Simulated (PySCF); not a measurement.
B3LYP has the VWN-RPA correlation part, as in Gaussian. Delta-SCF ions had no search for a lower state. Excitations are Tamm–Dancoff values on a coarser integration grid. The basis has no diffuse functions, so Rydberg states are missing or too high.

Cartesian coordinates (Å):
SMILES: O=C/C=C\O
```xyz
9

O     -0.7207     1.5075     0.6103
C     -0.9595     0.3025     0.7555
C     -0.1965    -0.7359     0.1280
C      0.8514    -0.4042    -0.6749
O      1.2231     0.8335    -0.9222
H     -1.8007    -0.0015     1.3989
H     -0.4493    -1.7726     0.2896
H      1.4616    -1.1500    -1.1739
H      0.5906     1.4206    -0.4113
```
Charge 0, spin multiplicity 1.

**Question.** Predict the HOMO–LUMO gap, S1 excitation (TDA), dipole moment, LUMO, vertical ionisation energy (Delta-SCF), S1 oscillator strength, T1 excitation (TDA) and brightest of the four lowest singlets (TDA) from PySCF with B3LYP-D3(BJ)/def2-TZVP.

**Answer.** 
- HOMO–LUMO gap = 5.25 eV
- S1 excitation (TDA) = 3.97 eV
- dipole moment = 2.69 D
- LUMO = -2.03 eV
- vertical ionisation energy (Delta-SCF) = 9.75 eV
- S1 oscillator strength = 0.001
- T1 excitation (TDA) = 3.18 eV
- brightest of the four lowest singlets (TDA) = 5.55 eV
